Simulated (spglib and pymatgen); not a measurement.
A powder of CsGeCl$_{3}$ is trigonal.

Simulated powder pattern, Cu Kα, λ = 1.54184 Å (kinematic, ideal powder, no thermal factors, no anomalous dispersion; the 18 strongest lines at most, above 1 %, up to 2θ = 90°):

| 2θ (°) | I/Imax (%) |
|---|---|
| 22.94 | 81 |
| 23.12 | 77 |
| 28.08 | 16 |
| 28.38 | 41 |
| 32.80 | 100 |
| 40.18 | 17 |
| 40.51 | 33 |
| 40.62 | 18 |
| 46.87 | 32 |
| 47.26 | 33 |
| 52.89 | 20 |
| 53.16 | 19 |
| 55.87 | 10 |
| 58.71 | 16 |
| 63.96 | 11 |
| 64.04 | 10 |
| 77.99 | 11 |
| 78.58 | 13 |

Q: What lattice and cell parameters give these lines?

A: Centring R, a = 7.6936 Å, b = 7.6936 Å, c = 9.5349 Å, α = 90.00°, β = 90.00°, γ = 120.00°. Lines: 22.94° (0 1 -1 2), 23.12° (1 1 -2 0), 28.08° (0003), 28.38° (0 2 -2 1), 32.80° (2 0 -2 2), 40.18° (1 0 -1 4), 40.51° (1 2 -3 2), 40.62° (3 0 -3 0), 46.87° (0 2 -2 4), 47.26° (2 2 -4 0), 52.89° (2 1 -3 4), 53.16° (3 1 -4 2), 55.87° (2 2 -4 3), 58.71° (0 4 -4 2), 63.96° (2 3 -5 2), 64.04° (4 1 -5 0), 77.99° (2 2 -4 6), 78.58° (4 2 -6 2). The structure behind the pattern has space group R3m, hexagonal axes (No. 160); the lines alone need not fix it.

The structure is the DFT-relaxed one (GGA, GGA+U or r2SCAN) of Materials Project entry mp-22988. (spglib and pymatgen; tolerance 0.01 Å.)
